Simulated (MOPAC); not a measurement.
Input for MOPAC: AM1 on C2H4O2 (SMILES CC(=O)O).

```
AM1 1SCF PRECISE CHARGE=0 THREADS=1
C2H4O2

C     -0.95910451 1    -0.09882523 1     0.04082564 1
C      0.47151755 1     0.32178760 1    -0.13195455 1
O      0.85200167 1     1.37721705 1    -0.56484560 1
O      1.32761280 1    -0.65118098 1     0.26645013 1
H     -1.61585100 1     0.70147439 1    -0.28659455 1
H     -1.15041072 1    -0.33689465 1     1.08806155 1
H     -1.15101632 1    -1.00279968 1    -0.53886189 1
H      2.22525053 1    -0.31077851 1     0.12691925 1
```

Output:

```
*******************************************************************************
 **                                                                           **
 **                              MOPAC v23.2.5                                **
 **                                                                           **
 *******************************************************************************
 ** MOPAC's Digital Object Identifier: https://doi.org/10.5281/zenodo.6511958 **
 **                                                                           **
 ** Please cite the open-source release paper for use of this MOPAC version:  **
 ** J. E. Moussa and J. J. P. Stewart (2026)                                  **
 ** MOPAC: An open-source semiempirical molecular orbital program             **
 ** J. Open Source Softw., 11(119), 8025, https://doi.org/10.21105/joss.08025 **
 *******************************************************************************

                              AM1 CALCULATION RESULTS

 *******************************************************************************
 *  AM1        - The AM1 Hamiltonian to be used
 *
 *
 *
 *                 CHARGE ON SYSTEM = 0
 *
 *
 *
 *  PRECISE    - TIGHTER CRITERIA TO BE USED
 *  1SCF       - DO 1 SCF AND THEN STOP
 *  THREADS=1  - MULTI-THREADING NOT USED
 *  T=         - A TIME OF 172800.0 SECONDS REQUESTED
 *  DUMP=N     - RESTART FILE WRITTEN EVERY 7200.0 SECONDS REQUESTED
 *******************************************************************************
AM1 1SCF PRECISE CHARGE=0 THREADS=1
 C2H4O2

   ATOM   CHEMICAL          X               Y               Z
  NUMBER   SYMBOL      (ANGSTROMS)     (ANGSTROMS)     (ANGSTROMS)

     1       C         -0.95910451  *  -0.09882523  *   0.04082564  *
     2       C          0.47151755  *   0.32178760  *  -0.13195455  *
     3       O          0.85200167  *   1.37721705  *  -0.56484560  *
     4       O          1.32761280  *  -0.65118098  *   0.26645013  *
     5       H         -1.61585100  *   0.70147439  *  -0.28659455  *
     6       H         -1.15041072  *  -0.33689465  *   1.08806155  *
     7       H         -1.15101632  *  -1.00279968  *  -0.53886189  *
     8       H          2.22525053  *  -0.31077851  *   0.12691925  *



          CARTESIAN COORDINATES

    NO.       ATOM           X           Y           Z

     1         C         -0.9591     -0.0988      0.0408
     2         C          0.4715      0.3218     -0.1320
     3         O          0.8520      1.3772     -0.5648
     4         O          1.3276     -0.6512      0.2665
     5         H         -1.6159      0.7015     -0.2866
     6         H         -1.1504     -0.3369      1.0881
     7         H         -1.1510     -1.0028     -0.5389
     8         H          2.2253     -0.3108      0.1269

  H: (AM1): M.J.S. DEWAR ET AL, J. AM. CHEM. SOC. 107 3902-3909 (1985)
  C: (AM1): M.J.S. DEWAR ET AL, J. AM. CHEM. SOC. 107 3902-3909 (1985)
  O: (AM1): M.J.S. DEWAR ET AL, J. AM. CHEM. SOC. 107 3902-3909 (1985)

           Empirical Formula: C2 H4 O2  =     8 atoms



      MOLECULAR POINT GROUP   :   Cs


      RHF CALCULATION, NO. OF DOUBLY OCCUPIED LEVELS = 12


 -------------------------------------------------------------------------------
 AM1 1SCF PRECISE CHARGE=0 THREADS=1
 C2H4O2



     1SCF WAS SPECIFIED, SO BFGS WAS NOT USED
     SCF FIELD WAS ACHIEVED


                              AM1 CALCULATION
                                                       MOPAC v23.2.5 Linux




          FINAL HEAT OF FORMATION =        -99.58785 KCAL/MOL =    -416.67555 KJ/MOL


          COSMO AREA              =         91.68 SQUARE ANGSTROMS
          COSMO VOLUME            =         73.82 CUBIC ANGSTROMS

          IONIZATION POTENTIAL    =         11.643972 EV
          HOMO LUMO ENERGIES (EV) =        -11.644  1.117
          NO. OF FILLED LEVELS    =         12
          MOLECULAR WEIGHT        =         60.0524         POINT GROUP:  Cs

          MOLECULAR DIMENSIONS (Angstroms)

            Atom       Atom       Distance
            H     8    H     5     3.99371
            O     3    H     6     2.81723
            H     7    O     3     1.66998


          SCF CALCULATIONS        =          1





   ATOM   CHEMICAL          X               Y               Z
  NUMBER   SYMBOL      (ANGSTROMS)     (ANGSTROMS)     (ANGSTROMS)

     1       C         -0.95910451  *  -0.09882523  *   0.04082564  *
     2       C          0.47151755  *   0.32178760  *  -0.13195455  *
     3       O          0.85200167  *   1.37721705  *  -0.56484560  *
     4       O          1.32761280  *  -0.65118098  *   0.26645013  *
     5       H         -1.61585100  *   0.70147439  *  -0.28659455  *
     6       H         -1.15041072  *  -0.33689465  *   1.08806155  *
     7       H         -1.15101632  *  -1.00279968  *  -0.53886189  *
     8       H          2.22525053  *  -0.31077851  *   0.12691925  *

                             CARTESIAN COORDINATES

   1    C       -0.959104510    -0.098825230     0.040825640
   2    C        0.471517550     0.321787600    -0.131954550
   3    O        0.852001670     1.377217050    -0.564845600
   4    O        1.327612800    -0.651180980     0.266450130
   5    H       -1.615851000     0.701474390    -0.286594550
   6    H       -1.150410720    -0.336894650     1.088061550
   7    H       -1.151016320    -1.002799680    -0.538861890
   8    H        2.225250530    -0.310778510     0.126919250


           Empirical Formula: C2 H4 O2  =     8 atoms



      MOLECULAR POINT GROUP   :   Cs


                  EIGENVALUES
 -41.17453 -37.19296 -31.47577 -22.50714 -19.09196 -17.48325 -16.93664 -14.57109
 -13.98005 -13.76188 -12.60785 -11.64397   1.11720   2.40981   3.74559   4.00006
   4.27124   4.62356   4.96305   6.66779


              NET ATOMIC CHARGES AND DIPOLE CONTRIBUTIONS

  ATOM NO.   TYPE          CHARGE      No. of ELECS.   s-Pop       p-Pop
    1          C          -0.226393        4.2264     1.21482     3.01157
    2          C           0.308374        3.6916     1.22955     2.46207
    3          O          -0.341086        6.3411     1.90674     4.43434
    4          O          -0.307151        6.3072     1.86475     4.44240
    5          H           0.111503        0.8885     0.88850
    6          H           0.110083        0.8899     0.88992
    7          H           0.110084        0.8899     0.88992
    8          H           0.234586        0.7654     0.76541
 DIPOLE           X         Y         Z       TOTAL
 POINT-CHG.    -1.188    -1.394     0.572     1.919
 HYBRID         0.452     0.089    -0.037     0.462
 SUM           -0.736    -1.305     0.536     1.591


          ATOMIC ORBITAL ELECTRON POPULATIONS

     Atom    s        px        py        pz
    1  C   1.21482   0.91714   1.04177   1.05266
    2  C   1.22955   0.89987   0.82054   0.74166
    3  O   1.90674   1.80045   1.23526   1.39864
    4  O   1.86475   1.21340   1.43374   1.79526
    5  H   0.88850
    6  H   0.88992
    7  H   0.88992
    8  H   0.76541

 **********************
 *                    *
 * JOB ENDED NORMALLY *
 *                    *
 **********************




 == MOPAC DONE ==
```

The run finished.

Cost: roughly 0.03 core-seconds.
